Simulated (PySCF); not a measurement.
C2H3ClO2Si, SMILES Cl[SiH]1OC=CO1.

Geometry: PBE0-D3(BJ)/def2-SVP. The structure was generated by enumeration, and PubChem lists no compound with its InChIKey, so it may never have been made.

Calculation: B3LYP/def2-TZVP run with PySCF.

Symmetry labels are those of the subgroup Cs that the program uses (full group Cs).

Q: List the valence orbital energies around the gap with their symmetry. (Estimate from the structure and the level; the computed values follow.)

A: 
| orbital | symmetry | energy (eV) |
|---|---|---|
| HOMO−7 | A" | -12.25 |
| HOMO−6 | A' | -10.62 |
| HOMO−5 | A" | -10.56 |
| HOMO−4 | A' | -10.27 |
| HOMO−3 | A" | -10.10 |
| HOMO−2 | A" | -9.44 |
| HOMO−1 | A' | -9.29 |
| HOMO | A' | -6.33 |
| LUMO | A" | -0.03 |
| LUMO+1 | A" | 0.37 |
| LUMO+2 | A' | 0.46 |
| LUMO+3 | A' | 1.05 |
